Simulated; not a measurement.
Dissociation curve of HF, singlet.

Calculation: FIC MRCISD+Q on CASSCF(8,5)/cc-pVTZ, frozen core.

**Question.** Relative to R = 0.92 Å, what are the energies at R = 0.79, 0.95, 1.08, 1.15 Å?

**Answer.** 15.8 kcal/mol at 0.79 Å, 0.7 kcal/mol at 0.95 Å, 13.2 kcal/mol at 1.08 Å, 23.2 kcal/mol at 1.15 Å.
